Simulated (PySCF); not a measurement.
The scaffold silaethenyl-X carries different groups X. Isolated molecules, 0 K electronic values unless said otherwise. One relaxed conformer stands for each flexible species; it need not be the lowest. Strings in code marks are SMILES.

Level of theory: ωB97X-D3(BJ)/def2-TZVP // PBE0-D3(BJ)/def2-TZVP run with PySCF. Delta-SCF ions had no search for a lower state. Excitations are Tamm–Dancoff values on a coarser integration grid. The basis has no diffuse functions, so Rydberg states are missing or too high.

| species | S1 oscillator strength | vertical ionisation energy (Delta-SCF) (eV) | brightest of the four lowest singlets (TDA) (eV) | S1–T1 gap (TDA) (eV) |
|---|---|---|---|---|
| X = H (`C=[SiH2]`) | [?] | 8.79 | 5.60 | 2.77 |
| X = isopropyl (`C=[SiH]C(C)C` (C–Si–C–C torsion 125°)) | [?] | 8.19 | 5.70 | 2.61 |
| X = fluoro (`C=[SiH]F`) | 0.048 | 8.91 | 5.94 | 2.12 |
| X = chloro (`C=[SiH]Cl`) | [?] | 8.76 | [?] | 2.46 |
| X = bromo | 0.015 | [?] | 5.55 | 2.27 |
| X = methoxy (`C=[SiH]OC` (C–Si–O–C torsion 0°)) | 0.051 | 8.26 | 5.86 | 2.11 |
| X = carboxy (`O=C([SiH]=C)O` (C–Si–C–O torsion 180°, Si–C–O–H torsion 180°)) | 0.001 | [?] | [?] | 2.20 |
| X = boryl | [?] | [?] | 4.22 | 2.45 |
| X = borono (`C=[SiH]B(O)O`) | 0.381 | [?] | 5.10 | 2.65 |
| X = carbamoyl (`NC([SiH]=C)=O` (C–Si–C–O torsion 180°)) | 0.001 | [?] | 5.32 | 1.67 |
| X = difluoromethyl (`C=[SiH]C(F)F` (C–Si–C–F torsion 11°)) | 0.363 | 8.98 | [?] | 2.76 |
| X = methylamino (`[SiH](NC)=C` (C–Si–N–C torsion 0°)) | 0.029 | 7.68 | 5.66 | 2.00 |

Task: Some entries are withheld; supply them.

Result: 
- X = H (`C=[SiH2]`), S1 oscillator strength: 0.362
- X = isopropyl (`C=[SiH]C(C)C` (C–Si–C–C torsion 125°)), S1 oscillator strength: 0.361
- X = chloro (`C=[SiH]Cl`), S1 oscillator strength: 0.030
- X = chloro (`C=[SiH]Cl`), brightest of the four lowest singlets (TDA) (eV): 5.67
- X = bromo, vertical ionisation energy (Delta-SCF) (eV): 8.70
- X = carboxy (`O=C([SiH]=C)O` (C–Si–C–O torsion 180°, Si–C–O–H torsion 180°)), vertical ionisation energy (Delta-SCF) (eV): 8.94
- X = carboxy (`O=C([SiH]=C)O` (C–Si–C–O torsion 180°, Si–C–O–H torsion 180°)), brightest of the four lowest singlets (TDA) (eV): 5.19
- X = boryl, S1 oscillator strength: 0.338
- X = boryl, vertical ionisation energy (Delta-SCF) (eV): 8.71
- X = borono (`C=[SiH]B(O)O`), vertical ionisation energy (Delta-SCF) (eV): 8.21
- X = carbamoyl (`NC([SiH]=C)=O` (C–Si–C–O torsion 180°)), vertical ionisation energy (Delta-SCF) (eV): 8.81
- X = difluoromethyl (`C=[SiH]C(F)F` (C–Si–C–F torsion 11°)), brightest of the four lowest singlets (TDA) (eV): 5.64
